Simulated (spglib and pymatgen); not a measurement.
Film: Tb(CoB)2, I4/mmm (No. 139), a = b = 3.5378 Å, c = 9.4347 Å, α = β = γ = 90.00°.

Substrate: ZnO, P6₃mc (No. 186), a = b = 3.2373 Å, c = 5.2221 Å, α = β = 90.00°, γ = 120.00°; face (110).

How well do low-index faces of Tb(CoB)2 match ZnO (110)? Give a small common cell within about 3 % in length and 1 % in angle.

This is not unique; one that fits is lattice matching after Zur and McGill, cells up to 250 Å², about 3 % in length and 1 % in angle, strain as put on the film; geometry alone, chemistry at the interface ignored.

```csv
film face,film meshes,substrate meshes,area (Å²),side 1 (Å),side 2 (Å),angle (°),strain 1 (%),strain 2 (%)
(001),none,–,–,–,–,–,–,–
(100),none,–,–,–,–,–,–,–
(110),9,7,205.0,5.22,39.25,90.0,-2.2,-1.3
(101),none,–,–,–,–,–,–,–
```

ZnO: Coordinates from mp-2133 of the Materials Project (computed, not measured).

Structure: Materials Project mp-3893, relaxed with DFT. Analysis: spglib and pymatgen, 0.01 Å.
